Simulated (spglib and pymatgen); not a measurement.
Ho8In3Co structure problem

```yaml
crystal:
  lattice:
    - [10.26081, 0.00000, 0.00000]
    - [-5.13040, 8.88612, 0.00000]
    - [0.00000, 0.00000, 6.98820]
  atoms:
    - { symbol: Ho, position: [0.07193, 0.53596, 0.00430] }
    - { symbol: Ho, position: [0.53596, 0.07193, 0.50430] }
    - { symbol: Ho, position: [0.46404, 0.53596, 0.00430] }
    - { symbol: Ho, position: [0.92807, 0.46404, 0.50430] }
    - { symbol: Ho, position: [0.46404, 0.92807, 0.00430] }
    - { symbol: Ho, position: [0.53596, 0.46404, 0.50430] }
    - { symbol: Ho, position: [0.35609, 0.17804, 0.21215] }
    - { symbol: Ho, position: [0.17804, 0.35609, 0.71215] }
    - { symbol: Ho, position: [0.82196, 0.17804, 0.21215] }
    - { symbol: Ho, position: [0.64391, 0.82196, 0.71215] }
    - { symbol: Ho, position: [0.82196, 0.64391, 0.21215] }
    - { symbol: Ho, position: [0.17804, 0.82196, 0.71215] }
    - { symbol: Ho, position: [0.33333, 0.66667, 0.39574] }
    - { symbol: Ho, position: [0.66667, 0.33333, 0.89574] }
    - { symbol: Ho, position: [0.00000, 0.00000, 0.99271] }
    - { symbol: Ho, position: [0.00000, 0.00000, 0.49271] }
    - { symbol: In, position: [0.67372, 0.83686, 0.25343] }
    - { symbol: In, position: [0.83686, 0.67372, 0.75343] }
    - { symbol: In, position: [0.16314, 0.83686, 0.25343] }
    - { symbol: In, position: [0.32628, 0.16314, 0.75343] }
    - { symbol: In, position: [0.16314, 0.32628, 0.25343] }
    - { symbol: In, position: [0.83686, 0.16314, 0.75343] }
    - { symbol: Co, position: [0.33333, 0.66667, 0.78093] }
    - { symbol: Co, position: [0.66667, 0.33333, 0.28093] }
```

Q: Convert this structure to an XYZ file.

A: 
```xyz
24
Lattice="10.2608 0.0000 0.0000 -5.1304 8.8861 0.0000 0.0000 0.0000 6.9882" Properties=species:S:1:pos:R:3 pbc="T T T"
Ho    -2.0117     4.7626     0.0300
Ho     5.1304     0.6392     3.5241
Ho     2.0117     4.7626     0.0300
Ho     7.1421     4.1235     3.5241
Ho     0.0000     8.2470     0.0300
Ho     3.1187     4.1235     3.5241
Ho     2.7403     1.5821     1.4825
Ho     0.0000     3.1643     4.9766
Ho     7.5205     1.5821     1.4825
Ho     2.3901     7.3040     4.9766
Ho     5.1304     5.7219     1.4825
Ho    -2.3901     7.3040     4.9766
Ho     0.0000     5.9241     2.7655
Ho     5.1304     2.9620     6.2596
Ho     0.0000     0.0000     6.9373
Ho     0.0000     0.0000     3.4432
In     2.6195     7.4364     1.7710
In     5.1304     5.9867     5.2651
In    -2.6195     7.4364     1.7710
In     2.5109     1.4497     5.2651
In     0.0000     2.8994     1.7710
In     7.7499     1.4497     5.2651
Co     0.0000     5.9241     5.4573
Co     5.1304     2.9620     1.9632
```

Structure: Materials Project mp-1192267, relaxed with DFT. By spglib and pymatgen, symprec 0.01 Å.
